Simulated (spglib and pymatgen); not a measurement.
**Eu2SeS in R-3m**

Space group R-3m, hexagonal axes (No. 166); a = b = 4.2490 Å, c = 20.8423 Å, α = β = 90.00°, γ = 120.00°

```
atom  site  symmetry       x       y       z
----  ----  --------  ------  ------  ------
Eu      6c        3m  0.0000  0.0000  0.2467
Se      3a       -3m  0.0000  0.0000  0.0000
S       3b       -3m  0.0000  0.0000  0.5000
```

**Question.** List all atoms of the conventional cell.

**Answer.** 12 atoms, in fractional coordinates:

```
atom       x       y       z
----  ------  ------  ------
Eu    0.0000  0.0000  0.2467
Eu    0.0000  0.0000  0.7533
Eu    0.3333  0.6667  0.4200
Eu    0.3333  0.6667  0.9134
Eu    0.6667  0.3333  0.0866
Eu    0.6667  0.3333  0.5800
Se    0.0000  0.0000  0.0000
Se    0.3333  0.6667  0.6667
Se    0.6667  0.3333  0.3333
S     0.0000  0.0000  0.5000
S     0.3333  0.6667  0.1667
S     0.6667  0.3333  0.8333
```

Coordinates from mp-1225299 of the Materials Project (computed, not measured). By spglib and pymatgen, symprec 0.01 Å.
